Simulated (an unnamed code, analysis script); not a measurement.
# FeI2: exchange couplings from spin spirals, by hand

Spin spirals of FeI2 were computed at several wavevectors. Derive the leading couplings by hand from a few of them, and predict one that is withheld.

Method: PBE, PAW (library files), in the unnamed code.

The database entry behind the starting cell has ideal inner coordinates that were not refined, so it need not match the best structure at ambient conditions.

## (1) The starting structure

Symmetry: P-3m1, No. 164, trigonal system. The conventional cell has a = 4.040 Å, b = 4.040 Å, c = 6.750 Å, α = 90.00°, β = 90.00°, γ = 120.00°. Nearest to Fe lie 6 I at 2.88 Å. Nearest to I lie 3 Fe at 2.88 Å. Farther neighbours and most contacts between anions are not listed.

## (2) One of the runs

Contents of input.yaml:

```yaml
crystal:
  lattice:
    - [4.04, 0.0, 0.0]
    - [-2.02, 3.4987426313, 0.0]
    - [0.0, 0.0, 6.75]
  atoms:
    - { symbol: Fe, position: [0.0, 0.0, 0.0], spin: 3.47, spin_axis: [1.0, 0.0, 0.0] }
    - { symbol: I, position: [0.3333333333, 0.6666666667, 0.25] }
    - { symbol: I, position: [0.6666666667, 0.3333333333, 0.75] }
kpoints:
  mp_grid: { grid: [12, 12, 8] }
hamiltonian:
  xc: pbe
scf:
  occupations: { method: fermi_dirac, width: 0.05 }
  max_iter: 120
  convergence: { dr2_threshold: 1.0e-08 }
basis:
  ecutwfc: 420.0
magnetization:
  noncollinear: true
  spin_spiral: { q: [0.5, 0.16666667, 0.0] }
checkpoint:
  read: start
```

Command:

```
$ dft run input.yaml --threads 2 --pin off --max-ram 4096MiB --backend cpu --events-out ev --progress --plain --runs-dir out
```

Numbers of over 12 decimals in the logs are rounded to 6 here.

Log:

```text
Warning: checkpoint.read: spin treatment differs: saved collinear, current noncollinear; the saved charge density seeds this run and the saved magnetisation is carried along the axis that this deck's starting moments share; the saved density holds an absolute magnetisation of 4.0e0 μB; saved orbitals and DFT+U occupations are not carried; the saved PAW projector densities are carried along that axis
[...]
E_nonlocal   = 49.259083
  E_hartree    = 3501.925770
  E_xc         = -368.938662
  E_vxc        = -402.145205  (∫ρ·V_xc dr)
  E_paw        = -11004.595476  (= ΣΔE_a)
  E_vpaw       = -1140.650698  (= ΣTr[D̂ρ^β])
  E_aug_tail   = 0.000852  (compensation charges beyond the density's cutoff)
  E_ewald      = -5058.001936
  E_smearing   = -0.034003  (= −TS)
  E_closure    = -0.000000  (closes the sum)
  Σ components = -19506.484440   (vs F -19506.484440, Δ=0.00e0)
[key lines of the parts left out:]
SCF converged after 23 iterations
Magnetization: |M| = 3.1747 μB,  M = (+3.1747, -0.0000, +0.0000) μB
Free energy (F): -19506.484440 eV
Fermi energy:    7.679991 eV
```

Wall time 20 min (2 threads of Arm Neoverse V2, shared host); peak memory 4 GiB; 41 min of CPU time.

## (3) The energies

All runs are this input with another q; energies count from q = 0, for the one Fe atom of the cell, with the moments at 90° to the axis. The moment in the atom's sphere stays within 2 % of 3.47 μB.

| q (reciprocal lattice) | E(q) − E(0) (meV) |
| --- | --- |
| (0.167, 0, 0) | 1.75 |
| (0.333, 0, 0) | 10.42 |
| (0.5, 0, 0) | 16.38 |
| (0.5, 0.167, 0) | 22.93 |
| (0.167, 0.167, 0) | 12.36 |
| (0, 0, 0.25) | -6.43 |
| (0, 0, 0.5) | ? |

Wanted: the energy at q = (0, 0, 0.5).

## (4) The model

With E = −Σ J_ij e_i·e_j over ordered pairs of unit vectors, a spiral of cone angle θ has e_i·e_j = cos²θ + sin²θ cos(2π q·n) for atoms a lattice vector n apart. So E(q) − E(0) = sin²θ Σ_shells J_s c_s(q), with c_s(q) = Σ_n [1 − cos(2π q·n)] over the vectors of shell s; here sin²θ = 1.

The nearest 3 shells of Fe: 6 atoms at 4.04 Å, 2 atoms at 6.75 Å and 6 atoms at 7.00 Å.

| q | c_1 | c_2 | c_3 |
| --- | --- | --- | --- |
| (0.167, 0, 0) | 2 | 0 | 5 |
| (0.333, 0, 0) | 6 | 0 | 9 |
| (0.5, 0, 0) | 8 | 0 | 8 |
| (0.5, 0.167, 0) | 8 | 0 | 5 |
| (0.167, 0.167, 0) | 5 | 0 | 8 |
| (0, 0, 0.25) | 0 | 2 | 0 |
| (0, 0, 0.5) | 0 | 4 | 0 |

## (5) Solving for the couplings

3 wavevectors fix 3 couplings:

- 2 J_1 + 0 J_2 + 5 J_3 = 1.75 meV, at q = (0.167, 0, 0)
- 8 J_1 + 0 J_2 + 5 J_3 = 22.93 meV, at q = (0.5, 0.167, 0)
- 0 J_1 + 2 J_2 + 0 J_3 = -6.43 meV, at q = (0, 0, 0.25)

The solution is J_1 = 3.53 meV, J_2 = -3.21 meV and J_3 = -1.06 meV. The other points test it:

| q | from the model (meV) | computed (meV) |
| --- | --- | --- |
| (0.333, 0, 0) | 11.62 | 10.42 |
| (0.5, 0, 0) | 19.74 | 16.38 |
| (0.167, 0.167, 0) | 9.15 | 12.36 |

At the withheld point, 0 × (3.53) + 4 × (-3.21) + 0 × (-1.06) = -12.9 meV.

## (6) An ordering temperature

In mean field, classical unit spins order at k_BT = (2/3) J(q*), where J(q) = J(0) − Σ J_s c_s(q) and q* makes it largest. Here J(0) = 6 × (3.53) + 2 × (-3.21) + 6 × (-1.06) = 8.38 meV. On a grid of twelfths the sum Σ J_s c_s is lowest, -12.9 meV, at q* = (0, 0, 0.5) (or a point equivalent to it), so J(q*) = 21.24 meV. T = 2 × 21.24 / (3 × 0.08617) = 164 K.

## (7) Summary of results

| Item | Value |
| --- | --- |
| predicted at the withheld point | -12.9 meV |
| computed there | -12.5 meV |
| J_1 | 3.53 meV |
| J_2 | -3.21 meV |
| J_3 | -1.06 meV |
| mean-field temperature by hand | 164 K |

**Reading.** The model predicts -12.9 meV at the withheld point, and the run gave -12.5 meV, a miss of 1.1 % of the energy range. The points that fix the couplings were chosen among well-conditioned sets, weighing the miss at the visible test points against simple coefficients; there 3 shells miss by up to 3.4 meV, 9.5 % of the range. That is too much: this solution does not describe the spirals, and its couplings and temperature are no more than a scale. A least-squares fit of 3 shells to the points with a result (1 of the path's points have none), r.m.s. miss 1.7 meV, gives J_1 = 3.21, J_2 = -3.14 and J_3 = -0.850 meV and 158 K. Mean field leaves out fluctuations and runs high. No spin–orbit coupling is included. Without a U, semilocal functionals delocalise the d or f electrons of such compounds, which shrinks moments, overestimates superexchange, narrows or closes the gap and can change the order. Energies are free energies at a smearing of 0.05 eV, and with partly filled levels differences shift, at times strongly, as the smearing goes to zero.

[Logs and program files are shortened in this print: banners, set-up blocks, solver, clock and traceback lines can be left out without a mark of their own.]

[Logs are printed without paths, hosts, clocks, repeated set-up lines and the standing remarks that a program may print on its own settings, such as how far it seeks lower states.]

[Hosts, paths, dates, database ids (printed as entryN), source tags and the programs' standing remarks are cut or masked in the printed files.]
